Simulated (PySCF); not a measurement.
Gas-phase reaction: C3H8 ⇌ C3H6 (cyclic) + 2 H

Energies from PySCF, thermal terms from the rigid-rotor harmonic-oscillator model, ideal gas at 1 bar. The comparison is the NASA 1993 polynomial table, which mixes measured and estimated data. † marks an energy on the PBE0/def2-TZVP geometry and frequencies. CCSD(T) freezes the core. Open shells (unrestricted): H (multiplicity 2); the rest are closed-shell singlets. B3LYP is the form with VWN-RPA correlation. CCSD(T) isn't extrapolated to the basis-set limit; its ΔH°(298 K) is 577.1 kJ in def2-SVP and 591.4 kJ in def2-TZVPP. The harmonic model lacks anharmonicity and excited electronic states, which grow with temperature; levels with a mode under 35 cm⁻¹ are left out. Internal rotation in C3H8 is treated as a harmonic vibration of one conformer, which makes the entropy rough.

log10 K (1 bar standard state):

```
T (K)  table  B3LYP/def2-TZVP†  CCSD(T)/def2-TZVPP†  HF/def2-TZVP†
-----  -----  ----------------  -------------------  -------------
600    -41.2             -41.1                -40.9          -32.3
1000   -20.2             -20.1                -19.9          -14.8
1600    -8.2              -8.1                 -8.1           -4.8
2000    -4.2              -4.1                 -4.1           -1.5
2500    -1.0              -1.0                 -0.9            1.1
```
Ten kJ in ΔG° is worth 0.87 decades in K at 600 K and 0.21 at 2500 K.
